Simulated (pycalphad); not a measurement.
Source of the numbers: pycalphad with the COST 507 light-alloy database (1999); pressure 1 atm. These are 1990s assessments: newer ones move some temperatures and phases. Kinetics are ignored, which matters at the lower temperatures.

# Zr-5.109Al (wt.%): equilibrium cooling sequence

| T (K) | phases above | phases below |
|---|---|---|
| 1910.3 | liquid | bcc + liquid |
| 1758.3 | bcc + liquid | bcc |
| 1371.6 | bcc | ALZR2 + bcc |
| 1252.4 | ALZR2 + bcc | ALZR3 + bcc |
| 1212.3 | ALZR3 + bcc | ALZR3 + hcp |

Changes were sought between steps of 50 K, so a narrower field can be missed.

Database names, with the compositions (at.%) that they take in these runs: ALZR2: Zr 67 Al 33; ALZR3: Zr 75 Al 25.
